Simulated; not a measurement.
Input file for the program: R-CCSD(T)/def2-SVP on CH4O2Pb (SMILES C[O][Pb][OH]), a point of a torsion scan. Elements past Kr take the def2 small-core potentials; no spin–orbit coupling. The run froze 12 orbitals, filled d shells among them.

Input for the program:
```yaml
crystal:
  periodic: [false, false, false]
  atoms:
    - {symbol: C, position_ang: [-1.53424255, 0.14946758, 0.47004233]}
    - {symbol: O, position_ang: [-0.36018793, 0.44038180, -0.19574611]}
    - {symbol: Pb, position_ang: [1.29224576, 0.48370373, -1.37417541]}
    - {symbol: O, position_ang: [2.38855221, -1.25169849, -0.82368288]}
    - {symbol: H, position_ang: [-2.40054390, 0.39388403, -0.15960800]}
    - {symbol: H, position_ang: [-1.60285346, 0.74356591, 1.39080659]}
    - {symbol: H, position_ang: [-1.59215516, -0.91284411, 0.74449063]}
    - {symbol: H, position_ang: [2.13324282, -1.91110079, -0.18582355]}
basis:
  gaussian:
    orbitals: def2-SVP
magnetization: {spin_polarized: false}
correlation: {method: ccsd_t, electrons: outside_noble_gas}
scf: {lower_state_search: off}
```

The log:

```
WARN dft: RAYON_NUM_THREADS=1 ignored (pool sized by the plan → 1); use --threads N
Functional definition: HF
these checks for a lower state are left out or cut short: stability, starts, cluster_reference, orbital_swaps, neighbouring_geometries, increment
integrals: 0.10 GiB planned
958 factors; integrals over basis functions are off by at most 1.6e-3 eV
mean field: 0.23 GiB planned
mean field evaluation 1: about -10378.3377 eV, gradient 5.1e1 eV
mean field evaluation 2: about -10378.4634 eV, gradient 5.1e1 eV
mean field evaluation 4: about -10383.7870 eV, gradient 2.9e0 eV
mean field evaluation 8: about -10383.8436 eV, gradient 3.7e-1 eV
mean field -10383.84427011 eV, -381.5992385041 hartree, gradient 2.0e-6 eV, S^2 0.000000; 0 other end points of the search recorded, 0 dependent functions left out
12 core orbitals not correlated, not the lowest: weight in the atoms' cores, before any rotation towards them, 0.852 or more for the frozen orbitals, at most 0.107 for the correlated occupied ones
reference -10383.84427011 eV, -381.5992385041 hartree; 12, 12 occupied and 64, 64 virtual orbitals, 958 factors
second order -15.90814693 eV of doubles, -0.00000000 eV of singles
coupled cluster: 0.25 GiB planned
cycle   1  -16.00275023 eV  change   -9.5e-2 eV  update   1.3e-1
cycle   2  -16.45558469 eV  change   -4.5e-1 eV  update   4.9e-2
cycle   3  -16.63355311 eV  change   -1.8e-1 eV  update   3.1e-2
cycle   4  -16.63161802 eV  change    1.9e-3 eV  update   1.1e-2
cycle   5  -16.62306968 eV  change    8.5e-3 eV  update   5.2e-3
cycle   6  -16.62427985 eV  change   -1.2e-3 eV  update   1.8e-3
cycle   7  -16.62395919 eV  change    3.2e-4 eV  update   5.8e-4
cycle   8  -16.62370279 eV  change    2.6e-4 eV  update   2.1e-4
cycle   9  -16.62374018 eV  change   -3.7e-5 eV  update   9.4e-5
cycle  10  -16.62379556 eV  change   -5.5e-5 eV  update   3.7e-5
cycle  11  -16.62376350 eV  change    3.2e-5 eV  update   1.2e-5
cycle  12  -16.62377355 eV  change   -1.0e-5 eV  update   5.5e-6
perturbative correction -0.44685276 eV, -0.0164215360 hartree
Total energy: -10400.91489642 eV, -382.2265724500 hartree
Checks for a lower state left out: stability, starts, cluster_reference, orbital_swaps, neighbouring_geometries, increment
```

Self-consistency was reached.

Cost: roughly 5 core-seconds.
